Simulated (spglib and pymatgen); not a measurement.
# Ba₂LaSbO₆ in R-3

Space group R-3, hexagonal axes (No. 148); a = b = 6.138 Å, c = 14.877 Å, α = β = 90.00°, γ = 120.00°

| atom | site | symmetry | x | y | z |
|---|---|---|---|---|---|
| Ba | 6c | 3. | 0.0000 | 0.0000 | 0.2514 |
| La | 3a | -3. | 0.0000 | 0.0000 | 0.0000 |
| Sb | 3b | -3. | 0.0000 | 0.0000 | 0.5000 |
| O | 18f | 1 | 0.2235 | 0.3631 | 0.0894 |

### Question
Generate every atomic position in the conventional cell.

### Answer
30 atoms, in fractional coordinates:

```
atom       x       y       z
----  ------  ------  ------
Ba    0.0000  0.0000  0.2514
Ba    0.0000  0.0000  0.7486
Ba    0.3333  0.6667  0.4153
Ba    0.3333  0.6667  0.9181
Ba    0.6667  0.3333  0.0819
Ba    0.6667  0.3333  0.5847
La    0.0000  0.0000  0.0000
La    0.3333  0.6667  0.6667
La    0.6667  0.3333  0.3333
Sb    0.0000  0.0000  0.5000
Sb    0.3333  0.6667  0.1667
Sb    0.6667  0.3333  0.8333
O     0.0298  0.4729  0.2439
O     0.1098  0.3036  0.5773
O     0.1396  0.7765  0.0894
O     0.1937  0.8902  0.5773
O     0.2235  0.3631  0.0894
O     0.3036  0.1937  0.4227
O     0.3631  0.1396  0.9106
O     0.4432  0.9702  0.2439
O     0.4729  0.4432  0.7561
O     0.5271  0.5568  0.2439
O     0.5568  0.0298  0.7561
O     0.6369  0.8604  0.0894
O     0.6964  0.8063  0.5773
O     0.7765  0.6369  0.9106
O     0.8063  0.1098  0.4227
O     0.8604  0.2235  0.9106
O     0.8902  0.6964  0.4227
O     0.9702  0.5271  0.7561
```

Structure: Materials Project mp-551269, relaxed with DFT. Analysis: spglib and pymatgen, 0.01 Å.
